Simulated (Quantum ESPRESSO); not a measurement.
Br in RbCl: quadrupolar couplings

Host, cell and atoms relaxed with PBE and no dispersion term (field gradients by PBE PAW (JTH datasets; density from pw.x of a modified build of Quantum ESPRESSO, gradients reconstructed from it by a script), 25 Ha, k-mesh 4×4×4 through Γ):

| site | site symmetry | Vzz (a.u.) | η_Q | ∣C_Q∣ (MHz) |
|---|---|---|---|---|
| Rb (atoms 1, 3, 5, 7) | m-3m | 0 | – | 0 (⁸⁵Rb) |
| Cl (atoms 2, 4, 6, 8) | m-3m | 0 | – | 0 (³⁵Cl) |

Its cell: a = 6.7069 Å, b = 6.7069 Å, c = 6.7069 Å, α = 90.00°, β = 90.00°, γ = 90.00°.

Changed cell (atom 2 is the new one; 25 Ha, k-mesh 4×4×4 through Γ):

```xyz
8
Lattice="6.7968 0.0000 0.0000 0.0000 6.7968 0.0000 0.0000 0.0000 6.7968" Properties=species:S:1:pos:R:3 pbc="T T T"
Rb     0.0000     0.0000     0.0000
Br     3.3984     0.0000     0.0000
Rb     0.0000     3.3984     3.3984
Cl     3.3984     3.3984     3.3984
Rb     3.3984     0.0000     3.3984
Cl     0.0000     0.0000     3.3984
Rb     3.3984     3.3984     0.0000
Cl     0.0000     3.3984     0.0000
```
The cell was made here from a computed Materials Project entry: one of 4 Cl replaced by Br, cell and atoms relaxed (PBE without dispersion, pw.x of Quantum ESPRESSO, symmetry kept). The parent is RbCl in Fm-3m. The swapped cell is a model, not a known phase. Stability against distortions was not tested.

Quadrupole moments taken as inputs (sizes, barn, from the tables of PySCF and pymatgen): ⁸⁵Rb 0.276, ³⁵Cl 0.0817, ⁷⁹Br 0.313.

Convention: |Vzz| is the largest principal value, η_Q = (Vxx − Vyy)/Vzz, |C_Q| = |eQVzz/h|. Cores are frozen. Rb had no test against all-electron runs. Static lattice: thermal averaging is not included.

Question: What do the sites of the changed cell show?

Answer: 
```
site                 distance to atom 2 (Å)  Vzz (a.u.)   η_Q  ∣C_Q∣ (MHz)
-------------------  ----------------------  ----------  ----  -----------
Rb1 (atoms 1, 5, 7)                    3.40      -0.051  0.00         3.30
Br (atom 2)                               –           0     –            0
Rb2 (atom 3)                           5.89           0     –            0
Cl (atoms 4, 6, 8)                     4.81  under 0.02     –   under 0.38
```
The swap repeats in every cell, so this is an ordered compound and not a dilute impurity.
